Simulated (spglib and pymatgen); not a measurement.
Space group Pnma (No. 62); a = 7.4405 Å, b = 5.0066 Å, c = 8.1791 Å, α = β = γ = 90.00°

| atom | site | symmetry | x | y | z |
|---|---|---|---|---|---|
| Pr | 4c | .m. | 0.1408 | 0.7500 | 0.1710 |
| C | 4c | .m. | 0.3046 | 0.2500 | 0.3132 |
| O | 4c | .m. | 0.0448 | 0.2500 | 0.5847 |
| O | 4c | .m. | 0.2019 | 0.2500 | 0.1883 |
| O | 8d | 1 | 0.3525 | 0.0267 | 0.3795 |

Q: How many optical modes are there at Γ, of which symmetry, and which show in IR and Raman spectra?

A: Point group mmm, 24 atoms in the primitive cell, 72 modes. Γ = 11Ag + 7B1g + 11B2g + 7B3g + 7Au + 11B1u + 7B2u + 11B3u. Acoustic: B1u + B2u + B3u. IR active: 10B1u + 6B2u + 10B3u. Raman active: 11Ag + 7B1g + 11B2g + 7B3g. Silent: 7Au. (Labels as in phonopy's character tables, standard setting.)

The structure is the DFT-relaxed one (GGA, GGA+U or r2SCAN) of Materials Project entry mp-1191029. By spglib and pymatgen, symprec 0.01 Å.
